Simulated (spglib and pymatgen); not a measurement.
Simulated powder pattern, Co Kα, λ = 1.79026 Å (kinematic, ideal powder, no thermal factors, no anomalous dispersion; the 14 strongest lines at most, above 1 %, up to 2θ = 90°):

```json
[
 {"2θ (°)": "25.06", "I/Imax (%)": "11"},
 {"2θ (°)": "41.50", "I/Imax (%)": "63"},
 {"2θ (°)": "49.09", "I/Imax (%)": "100"},
 {"2θ (°)": "51.43", "I/Imax (%)": "16"},
 {"2θ (°)": "66.19", "I/Imax (%)": "3.0"},
 {"2θ (°)": "75.71", "I/Imax (%)": "23"},
 {"2θ (°)": "81.21", "I/Imax (%)": "31"}
]
```

### Question
Pick the candidate that matches the pattern.
A. SiNi3, Pm-3m (No. 221), a = b = c = 3.4637 Å, α = β = γ = 90.00°
B. GdNi2, Fd-3m, origin choice 1 (No. 227), a = b = c = 7.1461 Å, α = β = γ = 90.00°
C. Gd2O3, P-3m1 (No. 164), a = b = 3.7285 Å, c = 5.8941 Å, α = β = 90.00°, γ = 120.00°
D. Si2Ni, Fm-3m (No. 225), a = b = c = 5.3863 Å, α = β = γ = 90.00°

### Answer
B, GdNi2, Fd-3m, origin choice 1 (No. 227), a = b = c = 7.1461 Å, α = β = γ = 90.00°

Other candidates: Gd2O3, DFT-relaxed, Materials Project mp-20470; Si2Ni, DFT-relaxed, Materials Project mp-2291; SiNi3, DFT-relaxed, Materials Project mp-828.

Structure: Materials Project mp-543019, relaxed with DFT. (spglib and pymatgen; tolerance 0.01 Å.)
